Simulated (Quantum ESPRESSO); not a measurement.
**Quick settings and what they miss: AgNO3 (P1, 5 atoms in the cell)**

Self-consistent single point.

```yaml
crystal:
  lattice:
    - [2.59093, 1.49587, 2.87875]
    - [-2.59093, 1.49587, 2.87875]
    - [0.00000, -2.99175, 2.87875]
  atoms:
    - { symbol: Ag, position: [0.98075, 0.00712, 0.99929] }
    - { symbol: N, position: [0.59697, 0.57822, 0.56698] }
    - { symbol: O, position: [0.43223, 0.42009, 0.87244] }
    - { symbol: O, position: [0.85691, 0.44322, 0.42809] }
    - { symbol: O, position: [0.43453, 0.85273, 0.43458] }
```

Level of theory: LDA (PZ), GBRV 1.5 ultrasoft (LDA) pseudopotentials (plane waves; Quantum ESPRESSO).

Base settings: ecutwfc = 40 Ry; ecutrho = 320 Ry; occupations = smearing; smearing = gaussian; degauss = 0.0036749 Ry; potentials = {Ag: ag_lda_v1.4.uspp.F.UPF, N: n_lda_v1.2.uspp.F.UPF, O: o_lda_v1.2.uspp.F.UPF}; K_POINTS = automatic 4 4 4 0 0 0; conv_thr = 1e-11 Ry; mixing_beta = 0.7.

Tight run (finer mesh or higher cutoff; not a proven limit): ecutwfc: 40 Ry → 56 Ry; ecutrho: 320 Ry → 448 Ry; conv_thr: 1e-11 Ry → 7.3e-11 Ry; K_POINTS: automatic 4 4 4 0 0 0 → automatic 6 6 6 0 0 0. It gave top of the valence band (on the code's own zero) 4.88 eV; gap on the k-point mesh 1.34 eV; pressure -8.36 GPa; largest force (vector length) 5.765 eV/Å.

Quick runs, as changes from the base:
- A: the base itself
- B: ecutwfc: 40 Ry → 32 Ry; ecutrho: 320 Ry → 256 Ry; conv_thr: 1e-11 Ry → 7.3e-06 Ry; K_POINTS: automatic 4 4 4 0 0 0 → automatic 2 2 2 0 0 0
- C: ecutwfc: 40 Ry → 24 Ry; ecutrho: 320 Ry → 192 Ry; conv_thr: 1e-11 Ry → 7.3e-05 Ry; K_POINTS: automatic 4 4 4 0 0 0 → automatic 1 1 1 0 0 0
- D: ecutwfc: 40 Ry → 24 Ry; ecutrho: 320 Ry → 192 Ry; degauss: 0.0036749 Ry → 0.0099958 Ry; K_POINTS: automatic 4 4 4 0 0 0 → automatic 6 6 6 0 0 0
- E: ecutwfc: 40 Ry → 30 Ry; ecutrho: 320 Ry → 240 Ry; pseudopotentials: {Ag: ag_lda_v1.4.uspp.F.UPF, N: n_lda_v1.2.uspp.F.UPF, O: o_lda_v1.2.uspp.F.UPF} → {Ag: Ag_ONCV_PBE-1.0.oncvpsp.upf, N: N.pbe-n-radius_5.UPF, O: O.pbe-n-kjpaw_psl.0.1.UPF}; K_POINTS: automatic 4 4 4 0 0 0 → automatic 2 2 2 0 0 0; input_dft: default → pbesol [PBEsol]

Dashes: pressure of B, C, not trusted under this conv_thr with d or f elements; time of B, C, E, under 30 s; gap of C, left out as unsure on this mesh or at this smearing; energy of E, another energy zero.

Gaps are read on each run's own mesh, which may miss the band edges.

† marks runs with another functional, U, potentials or spin treatment: their distance from the tight run is not a convergence error alone.

The count of work is k-points × plane waves × bands × iterations; it is no time. Core times come from one kind of shared machine and are given to one figure; runs under 30 s give none.

The starting cell comes from a database of computed structures (which also holds hypothetical and non-ambient phases and stackings), without a prior relaxation at this level. Its atoms were displaced at random from the sites of space group no. 160. In the base run, with a pressure of about -9 GPa the cell is away from its equilibrium volume at this level. In the base run, forces exceed 1 eV/Å.

```csv
run,energy less tight (meV/atom),pressure less tight (GPa),largest miss in a force vector (eV/Å),gap on the mesh less tight (eV),count of work / tight,core time / tight (rough)
A,17.1,-0.18,0.039,0.001,0.19,0.3
B,78.9,–,0.141,-0.017,0.019,–
C,1513.5,–,2.053,–,0.0015,–
D,1232.3,-83.11,1.293,0.027,0.26,0.2
E†,–,-73.10,1.066,0.075,0.028,–
```

Among the runs at the tight run's level, the energy misses run from 17.1 to 1513.5 meV/atom.

Left out of this page: 2 runs of the series outside the window shown, repeating another row's setting, or not comparable.
